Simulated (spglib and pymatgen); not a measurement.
Film: Ba2Dy(CuO2)4, Cmmm (No. 65), a = 3.8975 Å, b = 27.4827 Å, c = 3.8862 Å, α = β = γ = 90.00°.

Substrate: SrTiO3, Pm-3m (No. 221), a = b = c = 3.9127 Å, α = β = γ = 90.00°; face (111).

Problem. How well do low-index faces of Ba2Dy(CuO2)4 match SrTiO3 (111)? Give a small common cell within about 3 % in length and 1 % in angle.

Solution. This is not unique; one that fits is lattice matching after Zur and McGill, cells up to 250 Å², about 3 % in length and 1 % in angle, strain as put on the film; geometry alone, chemistry at the interface ignored.

| film face | film meshes | substrate meshes | area (Å²) | side 1 (Å) | side 2 (Å) | angle (°) | strain 1 (%) | strain 2 (%) |
|---|---|---|---|---|---|---|---|---|
| (100) | none | – | – | – | – | – | – | – |
| (010) | 14 | 8 | 212.1 | 5.53 | 38.34 | 90.0 | +0.5 | -0.5 |
| (001) | none | – | – | – | – | – | – | – |
| (110) | none | – | – | – | – | – | – | – |

SrTiO3: The structure is the DFT-relaxed one (GGA, GGA+U or r2SCAN) of Materials Project entry mp-5229.

The structure is the DFT-relaxed one (GGA, GGA+U or r2SCAN) of Materials Project entry mp-6691. Worked out with spglib and pymatgen to 0.01 Å.
